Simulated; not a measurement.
C2H4, SMILES `[CH]C` (excited singlet) (charge 0, multiplicity 1). This singlet is an excited state, 0.14 eV above the relaxed triplet at the level composite: frozen-core CCSD(T) with HF/cc-pVQZ and the correlation energy extrapolated as X^-3 from cc-pVTZ and cc-pVQZ, plus CCSDT(Q) minus CCSD(T) in cc-pVDZ // PBE0-D3(BJ)/def2-TZVP.

All values below come from an electronic-structure code with LC-ωPBE/cc-pVTZ // PBE0-D3(BJ)/def2-TZVP.

Input for the program:
```yaml
crystal:
  periodic: [false, false, false]
  atoms:
    - { symbol: C, position_ang: [0.928359, 0.529458, 0.184052] }
    - { symbol: C, position_ang: [-0.388386, 0.072616, -0.148164] }
    - { symbol: H, position_ang: [1.609291, -0.328283, 0.009434] }
    - { symbol: H, position_ang: [-0.578367, -0.802809, -0.781566] }
    - { symbol: H, position_ang: [-1.181279, 0.820854, -0.19431] }
    - { symbol: H, position_ang: [-0.389618, -0.291835, 0.930554] }
basis:
  gaussian: { orbitals: cc-pVTZ }
hamiltonian:
  xc: lc_wpbe
```

Output:

```
Functional definition: LC-wPBE
568 factors; their error is unknown
196 factors; integrals over basis functions are off by at most 2.4e-5 eV
mean field evaluation 1: about -2132.6561 eV, gradient 2.7e1 eV
mean field evaluation 2: about -2133.8171 eV, gradient 1.6e1 eV
mean field evaluation 4: about -2134.3555 eV, gradient 4.9e-1 eV
mean field evaluation 8: about -2134.3455 eV, gradient 2.8e-1 eV
mean field evaluation 16: about -2134.3456 eV, gradient 3.6e-5 eV
mean field -2134.34557347 eV, -78.4357531138 hartree, gradient 3.6e-5 eV, S^2 0.000000; 0 other end points of the search recorded, 0 dependent functions left out
reference -2134.34557348 eV, -78.4357531140 hartree; 8, 8 occupied and 108, 108 virtual orbitals, 568 factors
Total energy: -2134.34557348 eV, -78.4357531140 hartree
```
